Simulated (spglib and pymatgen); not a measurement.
Total pair distribution g(r) of the ideal crystal, all pairs weighted alike, broadened by a Gaussian of σ = 0.08 Å:

| r (Å) | g(r) |
|---|---|
| 1.1 | 0.00 |
| 1.2 | 0.01 |
| 1.3 | 0.20 |
| 1.4 | 1.48 |
| 1.5 | 3.35 |
| 1.6 | 2.70 |
| 1.7 | 0.79 |
| 1.8 | 0.29 |
| 1.9 | 0.87 |
| 2.0 | 0.74 |
| 2.1 | 0.14 |
| 2.2 | 0.01 |
| 2.3 | 0.11 |
| 2.4 | 1.02 |
| 2.5 | 2.28 |
| 2.6 | 1.45 |
| 2.7 | 0.97 |
| 2.8 | 0.85 |
| 2.9 | 0.50 |
| 3.0 | 0.56 |
| 3.1 | 0.89 |
| 3.2 | 1.41 |
| 3.3 | 1.50 |
| 3.4 | 0.98 |
| 3.5 | 0.71 |
| 3.6 | 0.83 |
| 3.7 | 0.97 |
| 3.8 | 1.33 |
| 3.9 | 1.43 |
| 4.0 | 1.13 |
| 4.1 | 0.98 |
| 4.2 | 1.07 |
| 4.3 | 1.01 |
| 4.4 | 0.81 |
| 4.5 | 0.94 |
| 4.6 | 1.10 |
| 4.7 | 1.06 |
| 4.8 | 0.99 |
| 4.9 | 0.96 |
| 5.0 | 1.09 |
| 5.1 | 1.45 |
| 5.2 | 1.36 |
| 5.3 | 0.88 |
| 5.4 | 0.69 |
| 5.5 | 0.78 |
| 5.6 | 0.81 |
| 5.7 | 0.82 |
| 5.8 | 0.90 |
| 5.9 | 0.88 |
| 6.0 | 0.89 |

Pick the candidate that matches the pair distribution.
A) CsP2H5O8, P-1 (No. 2), a = 6.9916 Å, b = 8.0079 Å, c = 8.1843 Å, α = 76.17°, β = 69.49°, γ = 86.99°
B) Cs2TiP4O13, P-1 (No. 2), a = 5.1441 Å, b = 7.9810 Å, c = 15.7724 Å, α = 84.24°, β = 83.99°, γ = 80.43°
C) TiSb(PO4)3, R3c, hexagonal axes (No. 161), a = b = 8.6383 Å, c = 21.8429 Å, α = β = 90.00°, γ = 120.00°
D) CsPH2O4, P2₁/c (No. 14), a = 4.8750 Å, b = 6.2615 Å, c = 15.7058 Å, α = γ = 90.00°, β = 106.62°

B, Cs2TiP4O13, P-1 (No. 2), a = 5.1441 Å, b = 7.9810 Å, c = 15.7724 Å, α = 84.24°, β = 83.99°, γ = 80.43°

Other candidates: CsPH2O4, DFT-relaxed, Materials Project mp-1197651; TiSb(PO4)3, DFT-relaxed, Materials Project mp-1043703; CsP2H5O8, DFT-relaxed, Materials Project mp-1198194.

The structure is the DFT-relaxed one (GGA, GGA+U or r2SCAN) of Materials Project entry mp-1203715. (spglib and pymatgen; tolerance 0.01 Å.)
